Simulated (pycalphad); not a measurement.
Phase fractions of Mg-6.738Mn-0.2643Al-1.834Cr (wt.%)

All values are pycalphad results on the COST 507 light-alloy database (1999) (1 atm), not direct measurements. No gas phase is included, though pure Mg would boil below 1377 °C. The database dates from 1999; later assessments differ in places, in temperatures and in the compounds included. The system is extrapolated from its subsystems; higher-order compounds may be missing. Amounts are mole fractions of atoms. Diffusion is slow at the low end, where real alloys seldom reach equilibrium.

| T (°C) | liquid | bcc | SIGMA | β-Mn | hcp | CR3MN5 |
|---|---|---|---|---|---|---|
| 1377 | 0.990 | 0.010 | - | - | - | - |
| 1327 | 0.989 | 0.011 | - | - | - | - |
| 1277 | 0.987 | 0.013 | - | - | - | - |
| 1227 | 0.986 | 0.014 | - | - | - | - |
| 1177 | 0.985 | 0.015 | - | - | - | - |
| 1127 | 0.983 | 0.017 | - | - | - | - |
| 1077 | 0.982 | 0.018 | - | - | - | - |
| 1027 | 0.980 | 0.020 | - | - | - | - |
| 977 | 0.978 | 0.022 | - | - | - | - |
| 927 | 0.976 | 0.024 | - | - | - | - |
| 877 | 0.973 | 0.027 | - | - | - | - |
| 827 | 0.971 | 0.025 | 0.005 | - | - | - |
| 777 | 0.968 | 0.018 | 0.014 | - | - | - |
| 727 | 0.966 | 0.014 | 0.020 | - | - | - |
| 677 | 0.964 | 0.010 | 0.023 | 0.003 | - | - |
| 627 | - | - | - | 0.015 | 0.962 | 0.022 |
| 577 | - | - | 0.004 | 0.015 | 0.961 | 0.019 |
| 527 | - | - | 0.008 | 0.015 | 0.960 | 0.017 |
| 477 | - | - | 0.012 | 0.015 | 0.959 | 0.015 |
| 427 | - | - | 0.014 | 0.015 | 0.958 | 0.013 |
| 377 | - | - | 0.016 | 0.014 | 0.958 | 0.011 |
| 327 | - | - | 0.018 | 0.014 | 0.958 | 0.010 |
| 277 | - | - | 0.019 | 0.014 | 0.957 | 0.010 |
| 227 | - | - | 0.019 | 0.014 | 0.957 | 0.009 |
| 177 | - | - | 0.019 | 0.014 | 0.957 | 0.009 |
| 127 | - | - | 0.020 | 0.014 | 0.957 | 0.009 |
| 77 | - | - | 0.020 | 0.014 | 0.957 | 0.009 |

Database names, with the compositions (at.%) that they take in these runs: SIGMA: Mn 71-73 Cr 27-29; CR3MN5: Mn 62 Cr 37.
